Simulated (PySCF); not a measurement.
Method: PBE0-D3(BJ)/def2-TZVPD run with PySCF. Isolated molecules, 0 K electronic values unless said otherwise. 

Reference species (SMILES): `[F][Al-][Cl]` (lower singlet) (charge -1, multiplicity 1).

```
Item     Value
----  --------
HOMO  -0.67 eV
```

Changed species: `[F][Al-][SiH3]` (lower singlet) (X = silyl, multiplicity 1; the reference has X = chloro, multiplicity 1).

Question: What does the change do to the HOMO?

Answer: the HOMO rises by 0.40 eV, to -0.27 eV.
